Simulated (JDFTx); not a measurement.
An input for JDFTx (a modified build) (Hf2Zn(001), linear PCM (GLSSA13), water, 2 M KF; bohr, hartree) and the course of its log:

```
lattice \
  6.0933462998 0.0000000000 0.0000000000 \
  0.0000000000 6.0933462998 0.0000000000 \
  0.0000000000 0.0000000000 47.6210983406
coords-type Lattice
ion Hf 0.0000000000 0.0000000000 -0.1798589423 0
ion Hf 0.0000000000 0.0000000000 -0.0406164450 0
ion Hf 0.5000000000 0.5000000000 0.0406164450 0
ion Hf 0.5000000000 0.5000000000 0.1798589423 0
ion Zn 0.5000000000 0.5000000000 -0.1111439480 0
ion Zn 0.0000000000 0.0000000000 0.1111439480 0
ion-species pseudo/hf_pbe_v1.upf
ion-species pseudo/zn_pbe_v1.upf
elec-cutoff 20 100
elec-ex-corr gga-PBE
coulomb-interaction Slab 001
coulomb-truncation-embed 0 0 0
kpoint-folding 6 6 1
elec-smearing Fermi 0.01
elec-n-bands 57
target-mu -0.146630
electronic-scf nIterations 100 energyDiffThreshold 1e-07
fluid LinearPCM
pcm-variant GLSSA13
fluid-solvent H2O
fluid-cation K+ 2
fluid-anion F- 2
fluid-minimize nIterations 400 knormThreshold 1e-12
wavefunction read f0.wfns
elec-initial-eigenvals f0.eigenvals
elec-initial-fillings read f0.fillings
fluid-initial-state f0.fluidState
dump-name f0_u3.$VAR
dump End State Ecomponents EigStats BandEigs Forces ElecDensity IonicPositions Fillings Kpoints Dtot FluidDebug BoundCharge FluidDensity
```

```
[one cycle in 5 is shown, and the last three; fluid-solver lines are left out]
	FillingsUpdate:  mu: -0.146630000  nElectrons: 84.906890
SCF: Cycle:  0   G: -644.754294293160115   dG: +3.008e+00   |Residual|: 1.199e-01   |deigs|: 4.152e-06
	FillingsUpdate:  mu: -0.146630000  nElectrons: 86.928132
SCF: Cycle:  5   G: -647.481669974984698   dG: +2.336e-02   |Residual|: 3.838e-02   |deigs|: 7.861e-04
	FillingsUpdate:  mu: -0.146630000  nElectrons: 85.359252
SCF: Cycle: 10   G: -645.992135302270412   dG: +7.001e-02   |Residual|: 9.628e-02   |deigs|: 1.301e-03
	FillingsUpdate:  mu: -0.146630000  nElectrons: 81.982439
SCF: Cycle: 15   G: -636.843511199619684   dG: +1.643e+00   |Residual|: 2.267e-01   |deigs|: 4.608e-03
	FillingsUpdate:  mu: -0.146630000  nElectrons: 81.016111
SCF: Cycle: 20   G: -634.049492015052806   dG: +1.270e+01   |Residual|: 2.621e-01   |deigs|: 3.389e-02
	FillingsUpdate:  mu: -0.146630000  nElectrons: 82.244493
SCF: Cycle: 25   G: -639.212143833191817   dG: +9.110e-01   |Residual|: 2.171e-01   |deigs|: 1.933e-03
	FillingsUpdate:  mu: -0.146630000  nElectrons: 79.846012
SCF: Cycle: 30   G: -628.505868183714483   dG: +2.858e+00   |Residual|: 2.886e-01   |deigs|: 5.065e-03
	FillingsUpdate:  mu: -0.146630000  nElectrons: 78.073218
SCF: Cycle: 35   G: -620.509623942711869   dG: +6.268e+00   |Residual|: 3.587e-01   |deigs|: 8.471e-03
	FillingsUpdate:  mu: -0.146630000  nElectrons: 82.407134
SCF: Cycle: 40   G: -642.083537809503810   dG: +4.118e+00   |Residual|: 1.762e-01   |deigs|: 1.421e-02
	FillingsUpdate:  mu: -0.146630000  nElectrons: 85.133506
SCF: Cycle: 45   G: -647.300246861064466   dG: +3.743e-01   |Residual|: 6.093e-02   |deigs|: 4.938e-03
	FillingsUpdate:  mu: -0.146630000  nElectrons: 80.995610
SCF: Cycle: 50   G: -638.435680818553578   dG: +5.224e+00   |Residual|: 2.288e-01   |deigs|: 1.413e-02
	FillingsUpdate:  mu: -0.146630000  nElectrons: 83.964724
SCF: Cycle: 55   G: -646.306176531253072   dG: -1.919e+01   |Residual|: 1.012e-01   |deigs|: 4.184e-02
	FillingsUpdate:  mu: -0.146630000  nElectrons: 82.692358
SCF: Cycle: 60   G: -644.070237182124515   dG: -1.755e-02   |Residual|: 1.513e-01   |deigs|: 7.056e-05
	FillingsUpdate:  mu: -0.146630000  nElectrons: 82.783861
SCF: Cycle: 65   G: -644.131731466985912   dG: -6.879e-01   |Residual|: 1.459e-01   |deigs|: 2.535e-03
	FillingsUpdate:  mu: -0.146630000  nElectrons: 81.374018
SCF: Cycle: 70   G: -641.849067636330574   dG: +5.388e+00   |Residual|: 1.872e-01   |deigs|: 2.334e-02
	FillingsUpdate:  mu: -0.146630000  nElectrons: 85.980921
SCF: Cycle: 75   G: -647.890096767875207   dG: -3.620e-01   |Residual|: 1.968e-02   |deigs|: 1.327e-02
	FillingsUpdate:  mu: -0.146630000  nElectrons: 85.322648
SCF: Cycle: 80   G: -647.921834768961389   dG: -8.668e-04   |Residual|: 1.523e-02   |deigs|: 4.431e-04
	FillingsUpdate:  mu: -0.146630000  nElectrons: 85.315666
SCF: Cycle: 85   G: -647.927097416628271   dG: -2.348e-02   |Residual|: 7.421e-03   |deigs|: 1.690e-03
	FillingsUpdate:  mu: -0.146630000  nElectrons: 84.686387
SCF: Cycle: 90   G: -647.883717376061554   dG: -4.353e-02   |Residual|: 2.125e-02   |deigs|: 1.295e-03
	FillingsUpdate:  mu: -0.146630000  nElectrons: 84.843392
SCF: Cycle: 95   G: -647.918861857434081   dG: +2.499e-03   |Residual|: 1.304e-02   |deigs|: 2.636e-04
	FillingsUpdate:  mu: -0.146630000  nElectrons: 84.445181
SCF: Cycle: 97   G: -647.787874736305071   dG: +1.393e-01   |Residual|: 3.266e-02   |deigs|: 4.343e-03
	FillingsUpdate:  mu: -0.146630000  nElectrons: 84.499257
SCF: Cycle: 98   G: -647.809391243019149   dG: -2.152e-02   |Residual|: 2.952e-02   |deigs|: 1.297e-03
	FillingsUpdate:  mu: -0.146630000  nElectrons: 84.492324
SCF: Cycle: 99   G: -647.806648851223827   dG: +2.742e-03   |Residual|: 2.968e-02   |deigs|: 2.101e-04
SCF: None of the convergence criteria satisfied after 100 iterations.
IonicMinimize: Iter:   0  G: -647.806648851223827  |grad|_K:  0.000e+00
IonicMinimize: Converged (|grad|_K<1.000000e-04).
```

This run gave no converged result. The electronic loop ended without meeting its threshold, so the last energy, electron count and forces aren't results.
